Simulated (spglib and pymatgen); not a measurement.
**KHg₃ in I4/mmm**

Space group I4/mmm (No. 139); a = 5.0995 Å, b = 5.0995 Å, c = 9.1413 Å, α = 90.00°, β = 90.00°, γ = 90.00°

```csv
atom,site,symmetry,x,y,z
K,2a,4/mmm,0.0000,0.0000,0.0000
Hg,4d,-4m2,0.0000,0.5000,0.2500
Hg,2b,4/mmm,0.0000,0.0000,0.5000
```

Problem. Expand the sites to the full conventional cell.

Solution. 8 atoms, in fractional coordinates:

```
atom       x       y       z
----  ------  ------  ------
K     0.0000  0.0000  0.0000
K     0.5000  0.5000  0.5000
Hg    0.0000  0.5000  0.2500
Hg    0.0000  0.5000  0.7500
Hg    0.5000  0.0000  0.2500
Hg    0.5000  0.0000  0.7500
Hg    0.0000  0.0000  0.5000
Hg    0.5000  0.5000  0.0000
```

Coordinates from mp-1185042 of the Materials Project (computed, not measured). Analysis: spglib and pymatgen, 0.01 Å.
